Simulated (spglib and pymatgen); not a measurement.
**LaGaO$_{3}$ in R-3c**

```cif
data_Ga6La6O18
_chemical_formula_sum 'La6 Ga6 O18'
_space_group_name_H-M_alt 'R-3c :H'
_space_group_IT_number 167
_space_group_name_Hall '-R 3 2"c'
_cell_length_a 5.59482
_cell_length_b 5.59482
_cell_length_c 13.46038
_cell_angle_alpha 90.000
_cell_angle_beta 90.000
_cell_angle_gamma 120.000
loop_
_atom_site_label
_atom_site_type_symbol
_atom_site_symmetry_multiplicity
_atom_site_Wyckoff_symbol
_atom_site_fract_x
_atom_site_fract_y
_atom_site_fract_z
_atom_site_occupancy
La1 La 6 a 0.00000 0.00000 0.25000 1
Ga1 Ga 6 b 0.00000 0.00000 0.00000 1
O1 O 18 e 0.43085 0.43085 0.25000 1
```

Task: Describe the stacking of atomic layers parallel to (110) and the surface mesh of an ideal cut.

Result: Surface mesh 5.529 Å × 7.866 Å, angle 91.0°, area 43.48 Å². The stacking repeats (up to a lateral shift) every 2.797 Å. Layers (atoms within 0.1 Å grouped), per mesh:

| layer | height (Å) | atoms | formal charge | gap to next (Å) |
|---|---|---|---|---|
| 1 | 0.00 | O | -2 | 0.39 |
| 2 | 0.39 | Ga2 La2 | +12 | 0.39 |
| 3 | 0.77 | O | -2 | 0.82 |
| 4 | 1.59 | O2 | -4 | 0.39 |
| 5 | 1.98 | O2 | -4 | 0.82 |

With formal charges La +3, Ga +3, O -2: the layers are charged, but a repeat unit that starts at layer 5 has no dipole, Tasker type II (non-polar for that cut).

Structure: Materials Project mp-3336, relaxed with DFT. By spglib and pymatgen, symprec 0.01 Å.
